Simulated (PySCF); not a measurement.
Gas-phase reaction: 3 CH3SiH3 + 3 CH ⇌ 2 (CH3)3SiH + SiH

Method: PySCF energies plus ideal-gas RRHO corrections (1 bar). † marks an energy on the PBE0/def2-TZVP geometry and frequencies; other levels use their own. Open shells (unrestricted): CH (multiplicity 2), SiH (multiplicity 2); the rest are closed-shell singlets. Spin-orbit splitting is ignored; it lowers the true energy and changes the entropy of CH, SiH. B3LYP is the form with VWN-RPA correlation. Warning, spin contamination: CH (B3LYP/def2-TZVP†, BLYP/def2-TZVP†, PBE0/def2-SVP†, PBE0/def2-TZVP).

BLYP/def2-TZVP† gives ΔH°(298 K) = -1561 kJ.

Q: What do PBE0/def2-SVP†, B3LYP/def2-TZVP†, PBE0/def2-TZVP give?

A: PBE0/def2-SVP†: -1714 kJ; B3LYP/def2-TZVP†: -1581 kJ; PBE0/def2-TZVP: -1683 kJ. For scale, ΔH°(298 K) is -1561 kJ at this level, -1642 kJ at ωB97M-V/def2-TZVP†, and runs from -1948 to -1561 kJ over the 13 levels computed.
